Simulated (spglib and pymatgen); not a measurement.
```cif
data_Al4Ce3Si6
_chemical_formula_sum 'Ce3 Al4 Si6'
_space_group_name_H-M_alt 'P-3m1'
_space_group_IT_number 164
_space_group_name_Hall '-P 3 2"'
_cell_length_a 4.16246
_cell_length_b 4.16246
_cell_length_c 17.67157
_cell_angle_alpha 90.000
_cell_angle_beta 90.000
_cell_angle_gamma 120.000
loop_
_atom_site_label
_atom_site_type_symbol
_atom_site_symmetry_multiplicity
_atom_site_Wyckoff_symbol
_atom_site_fract_x
_atom_site_fract_y
_atom_site_fract_z
_atom_site_occupancy
Ce1 Ce 2 c 0.00000 0.00000 0.10924 1
Ce2 Ce 1 b 0.00000 0.00000 0.50000 1
Al1 Al 2 d 0.33333 0.66667 0.25257 1
Al2 Al 2 d 0.66667 0.33333 0.35962 1
Si1 Si 2 d 0.33333 0.66667 0.00215 1
Si2 Si 2 d 0.66667 0.33333 0.21531 1
Si3 Si 2 d 0.33333 0.66667 0.39753 1
```

Task: How many optical modes are there at Γ, of which symmetry, and which show in IR and Raman spectra?

Result: Point group -3m, 13 atoms in the primitive cell, 39 modes. Γ = 6A1g + 6Eg + 7A2u + 7Eu. Acoustic: A2u + Eu. IR active: 6A2u + 6Eu. Raman active: 6A1g + 6Eg. Silent: none. (Labels as in phonopy's character tables, standard setting.)

Coordinates from mp-29113 of the Materials Project (computed, not measured). (spglib and pymatgen; tolerance 0.01 Å.)
